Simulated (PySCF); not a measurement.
Gas-phase reaction: TiCl3OH + H2O2 ⇌ TiCl2(OH)2 + HOCl

Computed with PySCF and rigid-rotor harmonic-oscillator thermochemistry at 1 bar. † marks an energy on the PBE0/def2-TZVP geometry and frequencies; other levels use their own. All species are closed-shell singlets. TiCl3OH, TiCl2(OH)2: computed as isolated molecules; such fragments, hydroxides, amides, oligomers or adducts are transient or little studied in the gas.

PBE0/def2-QZVP† gives ΔH°(298 K) = -72 kJ.

What do r2SCAN/def2-TZVP†, ωB97M-V/def2-TZVP†, PBE0/def2-TZVP give?

r2SCAN/def2-TZVP†: -68 kJ; ωB97M-V/def2-TZVP†: -77 kJ; PBE0/def2-TZVP: -71 kJ. For scale, ΔH°(298 K) is -72 kJ at this level, -77 kJ at ωB97M-V/def2-TZVP†, and runs from -93 to -45 kJ over the 19 levels computed.
